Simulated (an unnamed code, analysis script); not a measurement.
Records of electronic-structure calculations.

```json
{"subject": "Fixed-spin-moment curve of FeSb", "lattice_ang": [[4.06, 0.0, 0.0], [-2.03, 3.5161, 0.0], [0.0, 0.0, 5.13]], "atoms": [["Fe", 0.0, 0.0, 0.0], ["Fe", 0.0, 0.0, 0.5], ["Sb", 0.3333, 0.6667, 0.25], ["Sb", 0.6667, 0.3333, 0.75]], "method": "PBE, PAW set soft_2; collinear runs at fixed total moment and in a field on the spins (and 4 further levels or steps)", "program": "unnamed code and analysis script 1", "settings_of_one_run": "cutoff 420 eV, 11×11×8 k-mesh, Fermi-Dirac occupations, smearing width 0.05 eV", "notes": "The database entry behind the starting cell differs from later determinations by our own check (0.1 to 0.3 % short, probably kX units). The program’s warnings: look outside group and minimisation memory short.", "results": {"state_of_the_free_run": "ferromagnetic", "net_moment_of_the_free_run": "2.94 μB", "energy_of_the_free_run_from_the_state_without_spin": "-350 meV a cell", "lowest_of_the_fixed_moments_tried": "M = 2.976 μB, -350 meV", "dm_db_between_0_and_300_t": "0.538 μB a cell per 1000 T"}}
```

Wall times in the study that this comes from, which may hold more runs than are used here (unnamed code, FeSb, 4 atoms, cutoff 420 eV), on shared hosts:

| run | level | k-mesh | hardware | runs | wall time |
| --- | --- | --- | --- | --- | --- |
| SCF | PBE, spin-polarised | 10×10×8 | 1 thread of Arm Neoverse V2 | 1 | 32 s |
| SCF, from a saved state | PBE, spin-polarised | 11×11×8 | 2 threads of Arm Neoverse V2 | 1 | 9.2 s |
| SCF | PBE | 11×11×8 | 1 thread of Arm Neoverse V2 | 2 | 6.7 to 7.1 s each |
| SCF | PBE, spin-polarised | 11×11×8 | 1 thread of Arm Neoverse V2 | 13 | 26 to 62 s each |

Each time is that of one step. Some steps read the files of earlier runs, which need not all be listed here.

[Logs and program files are shortened in this print: banners, set-up blocks, solver, clock and traceback lines can be left out without a mark of their own.]

[Logs are printed without paths, hosts, clocks, repeated set-up lines and the standing remarks that a program may print on its own settings, such as how far it seeks lower states.]

[Hosts, paths, dates, database ids (printed as entryN), source tags and the programs' standing remarks are cut or masked in the printed files.]
